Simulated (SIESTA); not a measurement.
Band structure of a sheet of SnSe₂ (3 atoms in the cell).

```
CELL_PARAMETERS angstrom
      3.81246     0.00000     0.00000
     -1.90623     3.30169     0.00000
      0.00000     0.00000    17.09974
ATOMIC_POSITIONS crystal
  Sn 0.99910 0.98688 0.50141
  Se 0.33572 0.67534 0.58580
  Se 0.66518 0.33778 0.41279
```

Computed with GGA PBE, numerical atomic orbitals DZP, PseudoDojo PBE standard norm-conserving potentials (rewritten from UPF to PSML) (SIESTA).

Settings: XC.functional = GGA; XC.authors = PBE; potentials = PseudoDojo PBE standard; PAO.BasisSize = DZP; PAO.EnergyShift = 0.005 Ry; MeshCutoff = 350 Ry; kgrid.MonkhorstPack = 5 5 1; OccupationFunction = MP; OccupationMPOrder = 0; ElectronicTemperature = 1160.45 K; MaxSCFIterations = 150; SCF.Mixer.Method = Pulay; SCF.Mixer.Weight = 0.2; SCF.Mixer.History = 8.

The starting cell was generated: these elements placed on a structure prototype, without a prior relaxation; it need not be a known phase or ordering of this composition. Its atoms were displaced at random. Values carry the incompleteness of an atom-centred basis.

Problem. Predict the gap along the standard path and the places of the band edges.

Solution. The gap along the path is 1.14 eV, from a point between Γ and M to M; the smallest direct gap on it is 1.42 eV.

Levels in eV from the top of the valence band on the path, bands 20 to 24:
```json
[
 {"point": "Γ", "20": "-0.63", "21": "-0.61", "22": "-0.23", "23": "-0.09", "24": "1.78"},
 {"point": "M", "20": "-2.66", "21": "-2.11", "22": "-0.41", "23": "-0.28", "24": "1.14"},
 {"point": "K", "20": "-3.80", "21": "-3.42", "22": "-0.57", "23": "-0.52", "24": "2.56"}
]
```

Higher empty bands are left out: an atom-centred basis made for the valence describes them poorly.
